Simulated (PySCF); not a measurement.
Gas-phase reaction: Sn2O2 + 4 FO ⇌ 2 SnF2 + 2 O3

Energies from PySCF (xtb for GFN2), thermal terms from the rigid-rotor harmonic-oscillator model, ideal gas at 1 bar. † marks an energy on the PBE0/def2-TZVP geometry and frequencies; other levels use their own. CCSD(T) freezes the core. Open shells (unrestricted): FO (multiplicity 2, electronic degeneracy 4); the rest are closed-shell singlets. GFN2 has no spin-polarisation term. Spin-orbit splitting is ignored; it lowers the true energy and changes the entropy of FO. Sn: scalar-relativistic def2 core potential, no spin-orbit coupling. Sn2O2: computed as isolated molecules; such fragments, hydroxides, amides, oligomers or adducts are transient or little studied in the gas. CCSD(T) isn't extrapolated to the basis-set limit; its ΔH°(298 K) is -866.5 kJ in def2-SVP and -890.5 kJ in def2-TZVPP. The harmonic model lacks anharmonicity and excited electronic states, which grow with temperature; levels with a mode under 35 cm⁻¹ are left out. Strong static correlation: O3. Warning, large T1 diagnostic: O3 (CCSD(T)/def2-SVP†).

ΔH° and ΔS° at 298 K: CCSD(T)/def2-SVP† -866 kJ, -142 J/K; GFN2-xTB -1396 kJ, -132 J/K; PBE0/def2-QZVP† -871 kJ, -142 J/K; PBE0/def2-SVP† -831 kJ, -142 J/K; PBE0/def2-TZVP -860 kJ, -142 J/K; LDA/def2-TZVP† -1081 kJ, -142 J/K.

Q: With the heat capacities included, give log10 K (1 bar) at 500, 800, 1000, 1600, 2500 K from CCSD(T)/def2-SVP†, GFN2-xTB, PBE0/def2-QZVP†, PBE0/def2-SVP†, PBE0/def2-TZVP, LDA/def2-TZVP†.

A: 
```json
[
 {"T (K)": "500", "CCSD(T)/def2-SVP†": "83.0", "GFN2-xTB": "138.9", "PBE0/def2-QZVP†": "83.5", "PBE0/def2-SVP†": "79.4", "PBE0/def2-TZVP": "82.3", "LDA/def2-TZVP†": "105.4"},
 {"T (K)": "800", "CCSD(T)/def2-SVP†": "49.0", "GFN2-xTB": "84.1", "PBE0/def2-QZVP†": "49.2", "PBE0/def2-SVP†": "46.7", "PBE0/def2-TZVP": "48.5", "LDA/def2-TZVP†": "62.9"},
 {"T (K)": "1000", "CCSD(T)/def2-SVP†": "37.6", "GFN2-xTB": "65.8", "PBE0/def2-QZVP†": "37.8", "PBE0/def2-SVP†": "35.7", "PBE0/def2-TZVP": "37.2", "LDA/def2-TZVP†": "48.8"},
 {"T (K)": "1600", "CCSD(T)/def2-SVP†": "20.5", "GFN2-xTB": "38.4", "PBE0/def2-QZVP†": "20.6", "PBE0/def2-SVP†": "19.3", "PBE0/def2-TZVP": "20.3", "LDA/def2-TZVP†": "27.5"},
 {"T (K)": "2500", "CCSD(T)/def2-SVP†": "10.2", "GFN2-xTB": "21.9", "PBE0/def2-QZVP†": "10.3", "PBE0/def2-SVP†": "9.5", "PBE0/def2-TZVP": "10.1", "LDA/def2-TZVP†": "14.7"}
]
```
